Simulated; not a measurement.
**Bi3B4As (ordered alloy, started on the zincblende lattice) (P-43m): excitons and absorption by GW and BSE**

How strongly are electron and hole bound in Bi3B4As (ordered alloy, started on the zincblende lattice) (P-43m), and what does that do to ε₂?

Main program and level: unnamed code; G0W0 and the Bethe-Salpeter equation on PBE, plane waves, PAW.

## (1) Starting point

Symmetry: P-43m, No. 215, cubic system. Conventional cell: a = 5.337 Å, b = 5.337 Å, c = 5.337 Å, α = 90.00°, β = 90.00°, γ = 90.00°. Nearest to As lie 4 B at 2.15 Å. B has 1 As at 2.15 Å and 3 Bi at 2.37 Å nearest. Bi has 4 B at 2.37 Å nearest. Farther neighbours are not listed.

The structure was relaxed with PBE. The runs that relaxed it are not among those shown. Spin-orbit coupling is left out unless a step names it. The default PAW set here is soft_2. Its files were made with PBE.

## (2) The shift of the conduction bands

Now the one-shot GW correction: screening in the RPA, then the self-energy of the levels asked for.

This step: G0W0 on PBE, plane waves, PAW.

The input, input.yaml:

```yaml
crystal:
  lattice:
    - [5.3370422133, 0.0, 0.0]
    - [0.0, 5.3370422133, 0.0]
    - [0.0, 0.0, 5.3370422133]
  atoms:
    - { symbol: As, position: [0.0, 0.0, 0.0] }
    - { symbol: B, position: [0.7670308194, 0.7670308194, 0.7670308194] }
    - { symbol: Bi, position: [0.5, 0.5, 0.0] }
    - { symbol: B, position: [0.2329691806, 0.2329691806, 0.7670308194] }
    - { symbol: Bi, position: [0.5, 0.0, 0.5] }
    - { symbol: B, position: [0.2329691806, 0.7670308194, 0.2329691806] }
    - { symbol: Bi, position: [0.0, 0.5, 0.5] }
    - { symbol: B, position: [0.7670308194, 0.2329691806, 0.2329691806] }
kpoints:
  mp_grid: { grid: [2, 2, 2] }
hamiltonian:
  xc: pbe
scf:
  occupations: { method: fixed }
gw:
  n_empty_bands: 398
  ecut_chi: 110.0
  qp_bands: [v2, c2]
  qp_kpoints: band_edges
  screening: { model: contour_deformation }
```

Started as:

```bash
$ dft run input.yaml --threads 8 --pin off --max-ram 13824MiB --backend cpu --events-out ev --progress --plain --runs-dir out
```

Numbers of over 12 decimals in the logs are rounded to 6 here.

Log:

```text
Engine: dft, aarch64-unknown-linux-gnu
Pseudopotentials: kind: paw
Pseudopotential: As, paw, valence charge 15, recommended cutoff 420 eV (normal), As.paw
Pseudopotential: B, paw, valence charge 3, recommended cutoff 420 eV (normal), B.paw
Pseudopotential: Bi, paw, valence charge 15, recommended cutoff 420 eV (normal), Bi.paw
Functional definition: PBE
  parameter kappa = 0.804
  parameter beta = 0.066725
  exchange = pbe_x(kappa = kappa, mu = beta*pi^2/3)
  correlation = pbe_c(beta = beta)
Crystal: 8 atoms, lattice volume = 152.020 Å³
Basis set: ecut = 420 eV, 2945 PW (Γ)
Bands: 44, of which v1, the nominal top of the filled ones, is band 36 counted from 1 (35 counted from 0)
Symmetry: 24 space group operations
Space group: P-43m (ITA 215), of the structure as read, at distance tolerance 5.3e-5 Å
k-points: 4 of 8
Non-local potential: As, projectors of the file, l = 0: 2, l = 1: 2, l = 2: 3, l = 3: 1
Non-local potential: B, projectors of the file, l = 0: 2, l = 1: 2, l = 2: 1
Non-local potential: Bi, projectors of the file, l = 0: 2, l = 1: 2, l = 2: 2, l = 3: 2
PAW form: soft (Blöchl's): semilocal exchange-correlation on the pseudo side does not see the compensation charge
PAW one-centre angular grid: As, 590 points (default); XC on 64 Gauss nodes
PAW one-centre angular grid: B, 110 points (default); XC on 64 Gauss nodes
PAW one-centre angular grid: Bi, 590 points (default); XC on 64 Gauss nodes
Initial density: superposition of atomic densities (neutral atoms: chi_scale 0, normalization atom), corrected by the library's trained network
Initial wavefunctions: pseudopotential atomic-orbital guess
[...]
eigenvalues of the whole cell's RPA ε∞ on this k-mesh (on a slab, of 1 + 4πα/V) = 61.9005, 61.9005, 61.9005; static W/v taken at q = 0 is 0.016155
  bands read: the sum over 434 bands ends inside a degenerate multiplet in 2 slots, whose members it reads at an even weight; the widest, k=0: bands 434 to 436 (counted from 1) at 1/3 each
  gw.qp_kpoints: band_edges: 4 of 4 stored k-points solved, in 1 pass; an edge of the gap read off the rows below is read off those points alone
  `?` marks the rows in doubt; gw_qp.tsv's column doubts and the gw_qp event give each row's grounds
    ik  band        ε_KS         Σx   Σc(E_QP)       V_xc       Z   E_QP_lin       E_QP  E_QP is
     0    35     10.6432   -15.1215     0.9349   -13.9579  0.7551    10.4133    10.4145  root
     0    36     10.6432   -15.1215     0.9349   -13.9579  0.7551    10.4133    10.4145  root
     0    37     11.3929    -7.7374    -4.1991   -11.8994  0.7652    11.3558    11.3558  root
     0    38     11.3929    -7.7374    -4.1991   -11.8994  0.7652    11.3558    11.3558  root
     1    35      8.7205   -15.1166     1.6037   -13.1803  0.7389     8.3916     8.3878  root
     1    36      8.7205   -15.1166     1.6037   -13.1803  0.7389     8.3916     8.3878  root
     1    37     11.5775    -7.9510    -4.1346   -12.0286  0.7648    11.5207    11.5206  root
     1    38     11.9045    -7.8979    -4.2313   -12.1165  0.7611    11.8919    11.8919  root
[...]
2    37     12.3843    -8.8305    -4.6089   -13.5511  0.8055    12.4799    12.4960  root ?
[...]
3    35      9.5793   -15.3104     1.4274   -13.5913  0.7511     9.2853     9.2876  root
     3    36      9.5793   -15.3104     1.4274   -13.5913  0.7511     9.2853     9.2876  root
     3    37     11.1214    -9.5545    -4.2424   -13.8517  0.7546    11.1763    11.1762  root
     3    38     11.4201    -9.9920    -4.3077   -14.4143  0.7520    11.5351    11.5347  root
[key lines of the parts left out:]
SCF converged after 7 iterations
Free energy (F): -42663.259014 eV
Fermi energy:    10.643166 eV
```

Run time: 14 s. Hardware: 8 threads of Arm Neoverse V2, shared host; peak memory 1.6 GiB.

In the SCF lines HF is the Harris–Foulkes energy and dr2 the Hartree energy of the density residual, in eV; the loop may stop once dr2 is under the threshold and the program's other checks hold. Hψ counts applications of the Hamiltonian.

Numbers from this step:

* bands summed: 434
* RPA ε∞ on this mesh (eigenvalues): 61.90, 61.90, 61.90
* plane waves in the screening matrix: 389
* q-points in the mesh: 8
* G0W0 gap on the mesh: 0.7617 eV
* k of the valence top: 0, 0, 0
* k of the conduction bottom: -0.5, -0.5, -0.5
* starting gap on the mesh: 0.4782 eV
* Z at the valence top: 0.7551
* Z at the conduction bottom: 0.7546
* least direct G0W0 gap on the computed points: 0.9413 eV

The gap on the mesh goes from 0.48 eV to 0.76 eV, a correction of +0.28 eV. Between the two edge states, bare exchange in place of the xc potential would open the gap by 5.46 eV, and correlation takes back 5.18 eV.

The least gap on the mesh changes by +0.283 eV and the levels at the start's least direct gap part by 0.192 eV; the latter is taken as a rigid shift (scissors) of the empty bands in the next step.

## (3) The Bethe-Salpeter equation

Optical absorption needs the electron-hole interaction, solved here in a basis of vertical transitions on the mesh. The screening is rebuilt for this mesh, statically, with 247 empty bands and 150 eV, which need not match the G0W0 run that gave the shift.

This step: Bethe-Salpeter equation with static RPA screening on PBE, plane waves, PAW.

Changes to input.yaml since step 2:

```diff
@@ -21,6 +21,14 @@
 gw:
-  n_empty_bands: 398
-  ecut_chi: 110.0
-  qp_bands: [v2, c2]
-  qp_kpoints: band_edges
-  screening: { model: contour_deformation }
+  n_empty_bands: 247
+  ecut_chi: 150
+  qp_bands: [v1, c1]
+  qp_kpoints: []
+  bse:
+    transition_bands: [v9, c6]
+    qp_source: scissors
+    spin: both
+    broadening: 0.1
+    e_max: 6
+    de: 0.05
+    n_excitons: 12
+    scissors: 0.192
```

Log:

```text
[...]
Crystal: 8 atoms, lattice volume = 152.020 Å³
Basis set: ecut = 420 eV, 2945 PW (Γ)
Bands: 44, of which v1, the nominal top of the filled ones, is band 36 counted from 1 (35 counted from 0)
Symmetry: 24 space group operations
[...]
k-points: 4 of 8
[...]
SCF iter   1: F=—  HF=-42663.263823 eV  |F-HF|=—  |Δ(HF+E_count)|=         —  Δρ=3.02e-3  dr2=1.97e-2  ethr=1.77e-3  ⟨swp⟩=4.5  Hψ=633  notcnv=0  defer=18
[...]
SCF iter   7: F=-42663.259014 eV  HF=-42663.259014 eV  |F-HF|=1.95e-8  |Δ(HF+E_count)|=   6.98e-8  Δρ=2.30e-6  dr2=1.00e-8  ethr=1.39e-10  ⟨swp⟩=4.0  Hψ=504  notcnv=0
SCF 1 converged in 7 iterations: F = -42663.259014 eV  dr2 = 1.00e-8
[...]
NSCF: frozen V_eff on 4 k-points
G₀W₀ screening: q 1/4
[... further progress lines ...]
BSE kernel: spin channel 1/2
BSE solve: spin channel 1/2
BSE kernel: spin channel 2/2
BSE solve: spin channel 2/2
[...]
SCF converged after 7 iterations
Free energy (F): -42663.259014 eV
[...]
Internal energy: -42663.259014 eV  (E = F + TS)
E sigma→0 (E₀):  -42663.259014 eV
Fermi energy:    10.643166 eV
[...]
--- Band table (eV) ---
  k-point 0: bands = [... 32 lower, 7.3594, 10.6432, 10.6432, 10.6432, 11.3929, 11.3929, 11.4624, 11.5975, ... 4 higher]
  k-point 1: bands = [... 32 lower, 7.9787, 7.9787, 8.7205, 8.7205, 11.5775, 11.9045, 13.3041, 13.4677, ... 4 higher]
  k-point 2: bands = [... 32 lower, 8.4994, 8.4994, 9.0443, 9.6053, 12.3843, 12.5386, 13.2575, 13.2575, ... 4 higher]
  k-point 3: bands = [... 32 lower, 9.3353, 9.3353, 9.5793, 9.5793, 11.1214, 11.4201, 11.4201, 11.4201, ... 4 higher]
--- G₀W₀: static screening alone, 8 q-points, 247 empty bands' worth ---
[...]
no quasiparticle row is asked (gw.qp_kpoints: []): no self-energy is formed
--- BSE, the full Hamiltonian: transition bands 28..42 (1-based), QP source scissors Δ = 0.1920 eV, η = 0.1000 eV ---
  direct gap over the transition bands E_g = 0.9418 eV
  independent-particle ε₂ (isotropic): the first peak in photon energy that reaches 0.5 of the largest value on the photon grid stands at 1.0000 eV
  singlet: D = 486 transitions (at most N_k N_v N_c = 8·9·7), matrices of 0.16 MB by symmetry, their asymmetry as assembled 1.48e-12
    solver: dense (486 poles)
    ε₂ (isotropic): the first peak in photon energy that reaches 0.5 of the largest value on the photon grid stands at 1.0000 eV
    lowest excitons Ω (binding E_g − Ω): Ω1 = 0.9057 eV (0.0361 eV) Ω2 = 0.9057 eV (0.0361 eV) Ω3 = 0.9057 eV (0.0361 eV)
  triplet (exchange-off; dark — its exciton energies are the physical product): D = 486 transitions (at most N_k N_v N_c = 8·9·7), matrices of 0.16 MB by symmetry, their asymmetry as assembled 1.49e-12
    solver: dense (486 poles)
[...]
```

Run time: 6.8 s. Hardware: 8 threads; peak memory 1 GiB; 46 s of CPU time.

Numbers from this step:

```
RPA ε∞ on this mesh (eigenvalues)                              : 61.73, 61.73, 61.73
lowest singlet exciton                                         : 0.9057 eV
binding of the lowest state below the direct gap               : 0.03610 eV
first strong exciton (over a fiftieth of the strongest listed) : 1.010 eV
direct gap of the transition levels                            : 0.9418 eV
transitions in the window                                      : 486
lowest triplet exciton                                         : 0.8718 eV
triplet binding                                                : 0.07000 eV
```

The binding is 0.58 times the screened Coulomb term of one mesh cell (0.06 eV), so it is not shown settled.

The lowest singlet stands at 0.906 eV, 0.036 eV under the least direct gap on its mesh.

Singlet. Exciton lines, with heights relative to the strongest:

```tsv
position (eV)	lines merged	label	weight, relative
0.906	3	binding 0.036 eV	0.0
0.950	3	0.008 eV above the gap	1.9
1.010	3	0.069 eV above the gap	100
1.122	3	0.180 eV above the gap	0.0
```

Labels count from the least direct gap. A state built on deeper or higher bands can be bound though it lies near or above that gap.

The ε₂ has structure finer than the step of the table below, so its rows give means over 0.2 eV, whole bins alone (the curve runs from 0 to 6 eV). Peaks (eV: height): BSE xx=yy=zz 1.00: 169, 2.30: 54.2, 3.80: 49.2; no interaction, no local fields xx=yy=zz 1.00: 173, 2.25: 57.5, 4.20: 54.0.

Lorentzian half-width 0.1 eV; transition window only. Limits: finite bands, cutoff and mesh; mesh may overstate the screening; no spin-orbit coupling; coarse k mesh; exciton not shown settled in the k mesh. Table of ε₂ by photon energy; means over each step:

```tsv
photon energy (eV)	BSE xx=yy=zz	no interaction, no local fields xx=yy=zz
0.2	1.55	1.57
0.4	3.98	4.04
0.6	9.94	10.1
0.8	37.5	37.8
1.0	132	135
1.2	44.7	46.8
1.4	12.8	13.1
1.6	8.32	8.01
1.8	13.0	11.0
2.0	39.5	32.5
2.2	41.3	45.9
2.4	30.5	29.3
2.6	9.67	8.95
2.8	10.3	8.18
3.0	29.3	21.8
3.2	25.4	24.0
3.4	31.6	29.5
3.6	21.6	19.4
3.8	41.7	41.7
4.0	34.1	40.6
4.2	33.9	51.3
4.4	24.3	37.3
4.6	10.00	15.7
4.8	9.56	15.2
5.0	7.90	14.7
5.2	6.48	10.0
5.4	3.12	5.01
5.6	3.12	4.70
5.8	4.06	3.78
```

## (4) Results

```
direct gap of the transition levels                            : 0.942 eV
lowest singlet exciton                                         : 0.906 eV (not shown settled in the k mesh)
binding of the lowest state below the direct gap               : 0.036 eV (not shown settled in the k mesh)
first strong exciton (over a fiftieth of the strongest listed) : 1.010 eV (not shown settled in the k mesh)
lowest triplet exciton                                         : 0.872 eV (not shown settled in the k mesh)
BSE settings                                                   : 2×2×2 mesh, bands v9 to c6, scissors 0.192 eV, screening to 150 eV, broadening 0.1 eV
known limits                                                   : not at the basis limit; mesh may overstate the screening; no spin-orbit coupling; coarse k mesh
```

**Reading.** The lowest singlet lies at 0.906 eV, 0.036 eV below the direct gap of 0.942 eV; it is dark (under 2 % of the strongest listed), and the first strong state is at 1.010 eV, above the gap. The lowest triplet lies 34 meV below the lowest singlet, which need not be its partner. Averaged over the axes and within the window, the tallest peak of ε₂ lies at 1.0 eV without the electron-hole interaction and at 1.0 eV with it (not always the same feature), and its height goes from 173 to 169; the share of the area under ε₂ that lies below the direct gap goes from 9 % (broadening alone) to 9 %. One cell of this mesh carries a screened Coulomb term of about 0.06 eV (Madelung constant of a cube times e² over ε∞ and the supercell's size), and the binding is 0.58 times that, so much of it may be the mesh's own, and it is not shown settled. A rigid shift treats all transitions alike. In the G0W0 table the openings from the upper filled bands to the empty bands at the same k run from +0.19 to +0.41 eV (median +0.32), where the shift is +0.19 eV, so peaks stand off by such differences. Screening is static and electronic alone, with no phonons, and the spectrum holds only transitions inside the band window. The 2×2×2 mesh is coarse for this cell (its supercell is 11 Å along the shortest edge). The RPA ε∞ on it, from the PBE start, is 61.90; such meshes misread the long-range screening, most where the gap is narrow. Where an edge is built on 6p states of lead, bismuth or thallium, scalar-relativistic gaps usually stand too wide, by a few tenths to over one eV. The RPA ε∞ on this mesh reaches over 25; with a narrow direct gap a coarse mesh can overstate it, and the correction is then too small. The many-body steps are scalar-relativistic: spin-orbit coupling is not in them.

[Paths, hosts, dates, memory and timing lines, banners, echoed tables and standing remarks are left out of the program output.]

[Logs are printed without paths, hosts, clocks, repeated set-up lines and the standing remarks that a program may print on its own settings, such as how far it seeks lower states.]

[Runs of the session that timed out or met a known fault of the program may be left out.]

[Cells called generated may have been cut or substituted from an entry of the Crystallography Open Database or the Materials Project.]

[Hosts, paths, dates, database ids (printed as entryN), source tags and the programs' standing remarks are cut or masked in the printed files.]
